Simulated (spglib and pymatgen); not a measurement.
Simulated powder pattern, Fe Kα, λ = 1.93735 Å (kinematic, ideal powder, no thermal factors, no anomalous dispersion; the 14 strongest lines at most, above 1 %, up to 2θ = 90°):

```csv
2θ (°),I/Imax (%)
20.69,100
38.92,63
42.10,87
42.74,13
46.76,22
51.65,11
53.28,10
54.77,30
62.42,17
68.28,15
72.21,8.4
73.57,20
74.82,13
83.57,28
```

Which structure gives this pattern?
A) RbAu, Pm-3m (No. 221), a = b = c = 4.1046 Å, α = β = γ = 90.00°
B) RbCl, Fm-3m (No. 225), a = b = c = 6.6174 Å, α = β = γ = 90.00°
C) AuCl, I4₁/amd, origin choice 1 (No. 141), a = b = 6.9037 Å, c = 8.6408 Å, α = β = γ = 90.00°
D) CsAu, Pm-3m (No. 221), a = b = c = 4.2828 Å, α = β = γ = 90.00°

C, AuCl, I4₁/amd, origin choice 1 (No. 141), a = b = 6.9037 Å, c = 8.6408 Å, α = β = γ = 90.00°

Other candidates: RbAu, DFT-relaxed, Materials Project mp-30373; CsAu, DFT-relaxed, Materials Project mp-2667; RbCl, DFT-relaxed, Materials Project mp-23295.

Coordinates from mp-32780 of the Materials Project (computed, not measured). By spglib and pymatgen, symprec 0.01 Å.
